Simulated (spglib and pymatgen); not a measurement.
```cif
data_Bi12Se9
_chemical_formula_sum 'Bi12 Se9'
_space_group_name_H-M_alt 'R-3m :H'
_space_group_IT_number 166
_space_group_name_Hall '-R 3 2"'
_cell_length_a 4.28522
_cell_length_b 4.28522
_cell_length_c 41.65046
_cell_angle_alpha 90.000
_cell_angle_beta 90.000
_cell_angle_gamma 120.000
loop_
_atom_site_label
_atom_site_type_symbol
_atom_site_symmetry_multiplicity
_atom_site_Wyckoff_symbol
_atom_site_fract_x
_atom_site_fract_y
_atom_site_fract_z
_atom_site_occupancy
Bi1 Bi 6 c 0.00000 0.00000 0.28867 1
Bi2 Bi 6 c 0.00000 0.00000 0.14596 1
Se1 Se 3 a 0.00000 0.00000 0.00000 1
Se2 Se 6 c 0.00000 0.00000 0.41404 1
```

Problem. List the strongest reflections for Mo Kα radiation (λ = 0.71073 Å).

Solution. Simulated powder pattern, Mo Kα, λ = 0.71073 Å (kinematic, ideal powder, no thermal factors, no anomalous dispersion; the 30 strongest lines at most, above 1 %, up to 2θ = 45°):

```tsv
2θ (°)	d (Å)	I/Imax (%)	hkl
5.87	6.942	5.0	(0006)
8.81	4.628	15	(0009)
11.16	3.654	13	(0 1 -1 2)
12.03	3.390	5.0	(0 1 -1 5)
12.96	3.149	100	(1 0 -1 7)
16.85	2.425	4.4	(1 0 -1 13)
17.61	2.321	38	(0 1 -1 14)
19.09	2.143	40	(1 1 -2 0)
19.20	2.131	11	(1 0 -1 16)
20.64	1.983	6.0	(0 0 0 21)
21.06	1.944	11	(1 1 -2 9)
22.57	1.816	5.1	(0 1 -1 20)
23.15	1.771	22	(0 2 -2 7)
25.22	1.627	6.0	(0 1 -1 23)
26.09	1.574	13	(2 0 -2 14)
27.21	1.511	4.1	(0 2 -2 16)
28.26	1.455	15	(1 1 -2 21)
29.83	1.381	4.6	(1 0 -1 28)
30.18	1.365	21	(2 1 -3 7)
32.53	1.269	14	(1 2 -3 14)
32.98	1.252	6.3	(1 1 -2 27)
33.39	1.237	8.2	(3 0 -3 0)
33.45	1.235	4.4	(2 1 -3 16)
35.52	1.165	4.5	(1 1 -2 30)+(3 0 -3 12)
35.57	1.163	6.3	(1 0 -1 34)+(1 2 -3 20)
37.38	1.109	3.7	(1 2 -3 23)
38.75	1.071	5.1	(2 2 -4 0)
39.58	1.050	5.3	(3 0 -3 21)+(0 3 -3 21)
41.02	1.014	7.9	(1 3 -4 7)
42.86	0.973	5.6	(3 1 -4 14)
```

The structure is the DFT-relaxed one (GGA, GGA+U or r2SCAN) of Materials Project entry mp-27607. Analysis: spglib and pymatgen, 0.01 Å.
